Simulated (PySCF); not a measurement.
Gas-phase reaction: 2 GeH4 + O = Ge2H6 + H2O

Method: PySCF energies plus ideal-gas RRHO corrections (1 bar). † marks an energy on the PBE0/def2-TZVP geometry and frequencies. CCSD(T) freezes the core. Open shells (unrestricted): O (multiplicity 3); the rest are closed-shell singlets. Spin-orbit splitting is ignored; it lowers the true energy and changes the entropy of O. Ge: all electrons, no relativistic terms. CCSD(T) isn't extrapolated to the basis-set limit.

CCSD(T)/def2-SVP† gives ΔH°(298 K) = -429 kJ.

Problem. What do r2SCAN/def2-TZVP†, PBE/def2-TZVP†, LDA/def2-TZVP† give?

Solution. r2SCAN/def2-TZVP†: -491 kJ; PBE/def2-TZVP†: -521 kJ; LDA/def2-TZVP†: -618 kJ. For scale, ΔH°(298 K) is -429 kJ at this level, -491 kJ at ωB97M-V/def2-TZVP†, and runs from -618 to -225 kJ over the 19 levels computed.
